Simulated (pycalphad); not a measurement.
Source of the numbers: pycalphad with the COST 507 light-alloy database (1999); pressure 1 atm. The data set is of 1999 and partly superseded. Amounts are mole fractions of atoms.

Give the equilibrium state of Al-0.19Cu-14.67Li (at.%) at 620 K.


```
T = 620.00 K, P = 101325 Pa, N = 1 mol of atoms
G = -26064 J/mol, H = 3326 J/mol, S = 47.40 J/(mol K)  (SER reference)
chemical potentials (J/mol): Al -21278, Cu -81396, Li -53124
phase             fraction      x(Al)      x(Cu)      x(Li)
FCC_A1              0.7813     0.9397   0.000207     0.0601
ALLI                0.2029     0.5333       none     0.4667
ALCULI_T2           0.0158     0.5700     0.1100     0.3200
```

Give the equilibrium state of Al-0.19Cu-14.67Li (at.%) at 840 K.

FCC_A1, fraction 0.986, with 0.19 Cu, 14.2 Li at.%; ALLI, fraction 0.014, with no Cu, 46.3 Li at.%.

Database names, with the compositions (at.%) that they take in these runs: ALLI: Al 53 Li 46; ALCULI_T2: Al 57 Li 32 Cu 11. FCC_A1 is fcc. An entry "none" or "no" means that the model of the phase leaves that element out.
